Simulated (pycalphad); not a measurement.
All values are pycalphad results on the COST 507 light-alloy database (1999) (1 atm), not direct measurements. The data set is of 1999 and partly superseded. Amounts are mole fractions of atoms.

Q: Give the equilibrium state of Al-9.34Cu-2.11Li (at.%) at 540 K.

A: FCC_A1, fraction 0.713, with 0.13 Cu, 0.18 Li at.%; ALCULI_TB, fraction 0.248, with 32.0 Cu, 8.0 Li at.%; ALCU_THETA, fraction 0.040, with 33.2 Cu, no Li at.%.

Q: Give the equilibrium state of Al-9.34Cu-2.11Li (at.%) at 820 K.

A: LIQUID, fraction 0.503, with 16.4 Cu, 2.7 Li at.%; FCC_A1, fraction 0.497, with 2.2 Cu, 1.5 Li at.%.

Database names, with the compositions (at.%) that they take in these runs: ALCU_THETA: Al 67 Cu 32; ALCULI_TB: Al 60 Cu 32 Li 8. FCC_A1 is fcc. An entry "none" or "no" means that the model of the phase leaves that element out.
